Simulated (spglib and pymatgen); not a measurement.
ZrPOs: one structure

This cell was written in a non-standard basis with a shifted origin.

```
ZrPOs
1.0
    4.35685     5.59994     2.32185
   -5.37599    -3.39967     0.66911
    4.28701     0.43695     6.09615
Os P Zr
3 3 3
Direct
  0.76035   0.26285   0.12113
  0.25327   0.50931   0.62821
  0.00681   0.01639   0.87467
  0.67348   0.59618   0.20801
  0.50681   0.76285   0.87467
  0.34015   0.92951   0.54134
  0.92356   0.76285   0.45792
  0.50681   0.17960   0.87467
  0.09006   0.34610   0.29142
```

Question: Determine the space group and list the independent atoms.

Answer: Hexagonal, point group -6m2, Pearson symbol hP9; the primitive cell holds 9 atoms. Sites, in one of the equivalent choices of origin:

Space group P-62m (No. 189); a = 6.3958 Å, b = 6.3958 Å, c = 3.8504 Å, α = 90.00°, β = 90.00°, γ = 120.00°

| atom | site | symmetry | x | y | z |
|---|---|---|---|---|---|
| Zr | 3g | m2m | 0.5833 | 0.5833 | 0.5000 |
| P | 2c | -6.. | 0.3333 | 0.6667 | 0.0000 |
| P | 1b | -62m | 0.0000 | 0.0000 | 0.5000 |
| Os | 3f | m2m | 0.2465 | 0.2465 | 0.0000 |

Coordinates from mp-1095207 of the Materials Project (computed, not measured). By spglib and pymatgen, symprec 0.01 Å.
